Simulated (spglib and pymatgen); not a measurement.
Space group P6₃/mmc (No. 194); a = 5.3016 Å, b = 5.3016 Å, c = 8.4810 Å, α = 90.00°, β = 90.00°, γ = 120.00°

```csv
atom,site,symmetry,x,y,z
Zr,4f,3m.,0.3333,0.6667,0.0624
V,2a,-3m.,0.0000,0.0000,0.0000
Re,6h,mm2,0.3382,0.1691,0.2500
```

Question: Generate every atomic position in the conventional cell.

Answer: 12 atoms, in fractional coordinates:

```tsv
atom	x	y	z
Zr	0.3333	0.6667	0.0624
Zr	0.3333	0.6667	0.4376
Zr	0.6667	0.3333	0.5624
Zr	0.6667	0.3333	0.9376
V	0.0000	0.0000	0.0000
V	0.0000	0.0000	0.5000
Re	0.1691	0.3382	0.7500
Re	0.1691	0.8309	0.7500
Re	0.3382	0.1691	0.2500
Re	0.6618	0.8309	0.7500
Re	0.8309	0.1691	0.2500
Re	0.8309	0.6618	0.2500
```

Structure: Materials Project mp-1215627, relaxed with DFT. By spglib and pymatgen, symprec 0.01 Å.
